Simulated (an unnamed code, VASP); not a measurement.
# PtSe2 in two plane-wave programs, part 2 of 2

Aim: how closely do two programs agree when they are given the same cell, functional and k mesh? Of the first pair: The structure shown is the start of the unnamed-code relaxation below; VASP solves that cell, so the two are compared at the walk's first step.

VASP 6.6.1 and the unnamed code.

So far: Set-up; the unnamed code: relaxation, PBEsol with D3(BJ); VASP: single point, PBEsol with D3(BJ), start cell, pair 1.

### 3. VASP: single point, PBEsol with D3(BJ), start cell, pair 1 (continued)

Level of this step: PBEsol with D3(BJ); plane waves and PAW (Pt, Se) (VASP).

Numbers of over 12 decimals in the logs are rounded to 6 here.

From OUTCAR (step 3):

```text
ion  position               nearest neighbor table
   1  0.000  0.000  0.500-   3 2.53   2 2.53   2 2.53   3 2.53   3 2.53   2 2.53
   2  0.333  0.667  0.540-   1 2.53   1 2.53   1 2.53
   3  0.667  0.333  0.460-   1 2.53   1 2.53   1 2.53

  LATTYP: Found a hexagonal cell.
 ALAT       =     3.7500000000
 C/A-ratio  =     8.6400000000

 Subroutine GETGRP returns: Found 12 space group operations
 (whereof 12 operations were pure point group operations)

The static configuration has the point symmetry D_3d.

 Found      7 irreducible k-points:

   k-points           NKPTS =      7   k-points in BZ     NKDIM =      7   number of bands    NBANDS=     17

   dimension x,y,z NGX =    24 NGY =   24 NGZ =  216
   dimension x,y,z NGXF=    48 NGYF=   48 NGZF=  432

   ENCUT  =  400.0 eV  29.40 Ry    5.42 a.u.   6.12  6.12 52.84*2*pi/ulx,y,z

   NELECT =      22.0000    total number of electrons

 k-points in reciprocal lattice and weights: Automatic mesh
   0.00000000  0.00000000  0.00000000       0.028
   0.16666667  0.00000000  0.00000000       0.167
   0.33333333  0.00000000  0.00000000       0.167
   0.50000000  0.00000000  0.00000000       0.083
   0.16666667  0.16666667  0.00000000       0.167
   0.33333333  0.16666667  0.00000000       0.333
   0.33333333  0.33333333  0.00000000       0.056

 dipolmoment           0.000000      0.000000     -0.000000 electrons x Angstroem

 average (electrostatic) potential at core
       1 -77.8724       2 -61.9112       3 -61.9112

 E-fermi :  -3.2643

 k-point     1 :       0.0000    0.0000    0.0000
  band No.  band energies     occupation
    ...
      7      -6.8389      2.00000
      8      -5.2658      2.00000
      9      -4.6229      2.00000
     10      -4.0750      2.00000
     11      -4.0750      2.00000
     12      -1.1402      0.00000
     13      -1.1401      0.00000
     14       0.4747      0.00000
     15       1.2170      0.00000
     16       1.4893      0.00000
    ...

 k-point     2 :       0.1667    0.0000    0.0000
  band No.  band energies     occupation
    ...
      7      -7.0061      2.00000
      8      -5.9833      2.00000
      9      -4.2620      2.00000
     10      -4.2049      2.00000
     11      -4.1477      2.00000
     12      -2.4537      0.00000
     13      -1.4507      0.00000
     14       1.3528      0.00000
     15       1.7077      0.00000
     16       2.0702      0.00000
    ...

 k-point     3 :       0.3333    0.0000    0.0000
  band No.  band energies     occupation
    ...
      7      -6.9478      2.00000
      8      -6.3019      2.00000
      9      -5.4049      2.00000
     10      -4.9107      2.00000
     11      -4.5940      2.00000
     12      -2.3076      0.00000
     13      -1.4927      0.00000
     14       0.8626      0.00000
     15       2.4522      0.00000
     16       2.7975      0.00000
    ...

 Edisp (eV)   -0.67956

  Total      -2.63880    -2.63880    -1.42595     0.00000     0.00000    -0.00000
  in kB     -10.71468   -10.71467    -5.78997     0.00000     0.00000    -0.00000
  external pressure =       -9.07 kB  Pullay stress =        0.00 kB

  energy-cutoff  :      400.00
  volume of cell :      394.58
      direct lattice vectors                 reciprocal lattice vectors
     3.750000000  0.000000000  0.000000000     0.266666667  0.153960084  0.000000000
    -1.875000000  3.247595000  0.000000000     0.000000000  0.307920169  0.000000000
     0.000000000  0.000000000 32.400000000     0.000000000  0.000000000  0.030864198

 POSITION                                       TOTAL-FORCE (eV/Angst)
 -----------------------------------------------------------------------------------
      0.00000      0.00000     16.20000         0.000000     -0.000000      0.000000
      0.00000      2.16506     17.51000         0.000000     -0.000000     -0.533287
      1.87500      1.08253     14.89000        -0.000000      0.000000      0.533287
 -----------------------------------------------------------------------------------
    total drift:                               -0.000000     -0.000327     -0.000000

  FREE ENERGIE OF THE ION-ELECTRON SYSTEM (eV)
  ---------------------------------------------------
  free  energy   TOTEN  =       -16.4264211024 eV

  energy  without entropy=      -16.4264211024  energy(sigma->0) =      -16.42642110

 vacuum level on the upper side and lower side of the slab         1.701         1.701

 total charge
# of ion       s       p       d       tot
------------------------------------------
    1        0.664   0.676   7.983   9.323
    2        1.478   2.228   0.055   3.761
    3        1.478   2.228   0.055   3.761
--------------------------------------------------
tot          3.620   5.132   8.092  16.844

[... 3 further parts left out ...]
```

### 4. Side by side

Known differences besides the potentials themselves: the unnamed code cuts the interaction across the vacuum, VASP repeats the sheet with a dipole correction (LDIPOL); the data sets hold 50 valence electrons in the unnamed code (on its PAW soft_1 files) and 22 in VASP; the cutoff is 420 eV in the unnamed code and 400 eV in VASP; the unnamed code makes its cores anew for this functional, VASP keeps those of its PBE data sets. Total energies have different zeros and are not compared.

Forces (eV/Å; atoms numbered as in POSCAR):

| atom | unnamed code x, y, z | VASP x, y, z |
| --- | --- | --- |
| Pt1 | 0.000, 0.000, 0.000 | 0.000, 0.000, 0.000 |
| Se2 | 0.000, 0.000, -0.542 | 0.000, 0.000, -0.533 |
| Se3 | 0.000, 0.000, 0.542 | 0.000, 0.000, 0.533 |

The forces differ by 3.9 meV/Å r.m.s., which is 1.6 % of the r.m.s. force of 0.251 eV/Å (both taken over all components). Where the cell holds vacuum, a pressure given here is an average over it and none of the material.

### 5. The unnamed code: relaxation, PBEsol with D3(BJ)

This run makes the geometry at which the two programs are then compared.

The structure compared here is the end of the unnamed-code relaxation.

This is the run of step 2 again, met here at its other cell.

### 6. VASP: single point, PBEsol with D3(BJ), relaxed cell, pair 2

The same cell, functional, mesh and smearing now go to VASP, with its own data sets.

Input file INCAR:

```
SYSTEM = PtSe2
PREC = Accurate
ENCUT = 400
EDIFF = 1E-06
NELM = 120
ISMEAR = -1
SIGMA = 0.02
LREAL = .FALSE.
ALGO = Normal
GGA = PS
IVDW = 12
NBANDS = 17
LASPH = .TRUE.
LORBIT = 11
LWAVE = .FALSE.
LCHARG = .FALSE.
ISIF = 2
LDIPOL = .TRUE.
IDIPOL = 3
DIPOL = 0.5 0.5 0.5
LVHAR = .TRUE.
GGA_COMPAT = .FALSE.
EFERMI = MIDGAP
NELMDL = -8
KPAR = 2
```

Input file POSCAR:

```
PtSe2
1.0
    3.6687869100      0.0000000000      0.0000000000
   -1.8343934550      3.1772626651      0.0000000000
    0.0000000000      0.0000000000     32.4000000000
Pt Se
1 2
Direct
    0.0000000000      0.0000000000      0.5000000000
    0.3333333333      0.6666666667      0.5404154576
    0.6666666667      0.3333333333      0.4595845424
```

Input file KPOINTS:

```
Automatic mesh
0
Gamma
6 6 1
0 0 0
```

The projector-augmented-wave data sets are Pt and Se (PBE family, release 64).

Started as:

```bash
> mpirun -np 2 vasp_std
```

The program printed:

```text
[banner, memory and clock lines left out]
running    2 mpi-ranks, on    1 nodes
[...]
[... a notice as in an earlier step ...]

 LDA part: xc-table for (Slater+PW92), standard interpolation
 POSCAR, INCAR and KPOINTS ok, starting setup
[...]
entering main loop
       N       E                     dE             d eps       ncg     rms          rms(c)
DAV:   1     0.163413453762E+03    0.16341E+03   -0.58507E+03   238   0.724E+02
DAV:   2     0.359324816487E+01   -0.15982E+03   -0.14957E+03   415   0.144E+02
DAV:   3    -0.164333180813E+02   -0.20027E+02   -0.19916E+02   311   0.673E+01
DAV:   4    -0.166983753988E+02   -0.26506E+00   -0.26480E+00   306   0.951E+00
[...]
DAV:  27    -0.157730637252E+02   -0.66637E-05   -0.70914E-07   238   0.425E-03    0.452E-03
DAV:  28    -0.157730649593E+02   -0.12341E-05   -0.35179E-08   257   0.108E-03    0.424E-03
DAV:  29    -0.157730655176E+02   -0.55834E-06   -0.74556E-08   246   0.148E-03
   1 F= -.16484078E+02 E0= -.16484078E+02  d E =-.357103E-18
```

Parts of OUTCAR (step 6):

```text
 Edisp (eV)   -0.71101

  Total       0.02059     0.02059     0.00981    -0.00000     0.00000     0.00000
  in kB       0.08733     0.08733     0.04163    -0.00000     0.00000     0.00000
  external pressure =        0.07 kB  Pullay stress =        0.00 kB

 POSITION                                       TOTAL-FORCE (eV/Angst)
 -----------------------------------------------------------------------------------
      0.00000      0.00000     16.20000        -0.000000      0.000000     -0.000000
     -0.00000      2.11818     17.50946         0.000000     -0.000000      0.013680
      1.83439      1.05909     14.89054         0.000000      0.000000     -0.013680
 -----------------------------------------------------------------------------------
    total drift:                                0.000000     -0.000000      0.000000

  FREE ENERGIE OF THE ION-ELECTRON SYSTEM (eV)
  ---------------------------------------------------
  free  energy   TOTEN  =       -16.4840775207 eV

  energy  without entropy=      -16.4840775207  energy(sigma->0) =      -16.48407752

[... 1 part as in an earlier step ...]

[... 2 further parts left out ...]
[key lines of the parts left out:]
E-fermi :  -3.0725
```

### 7. Side by side

What differs besides the data sets and the points named for the pairs above, as far as they apply: the data sets hold 50 valence electrons in the unnamed code (on its PAW soft_1 files) and 22 in VASP. Total energies have different zeros and are not compared.

The two programs side by side:

| quantity | unnamed code | VASP | difference |
| --- | --- | --- | --- |
| gap on the k mesh (eV) | 1.653 | 1.648 | +0.005 |

The largest component of a force difference here is 13 meV/Å. A gap on the mesh is an upper bound, since the band edges may lie between its points; neither run holds spin-orbit coupling, which can move the band edges of a compound of Pt. Where the cell holds vacuum, a pressure given here is an average over it and none of the material.

### 8. Outcome

```
r.m.s. force difference (single point, PBEsol with D3(BJ), start cell, pair 1)           : 1.6 % of the r.m.s. force
difference in gap on the k mesh (single point, PBEsol with D3(BJ), relaxed cell, pair 2) : 0.0051 eV
r.m.s. force difference (single point, PBEsol with D3(BJ), relaxed cell, pair 2)         : 6.3 meV/Å
```

In words: The r.m.s. force difference is 1.6 % of the r.m.s. force (single point, PBEsol with D3(BJ), start cell, pair 1), within the 3 % picked in this series as the mark of a large difference. The data sets hold unlike numbers of valence electrons (50 in the unnamed code and 22 in VASP), so part of the differences may come from the potentials. How closely two codes agree says nothing of how well the functional describes the real material.

[Lines on the potential files, build, host, timing and source positions are cut from VASP's logs without a mark.]

[Logs are printed without paths, hosts, clocks, repeated set-up lines and the standing remarks that a program may print on its own settings, such as how far it seeks lower states.]

[Hosts, paths, dates, database ids (printed as entryN), source tags and the programs' standing remarks are cut or masked in the printed files.]

[VASP runs that did not converge can be left out without a line of their own.]
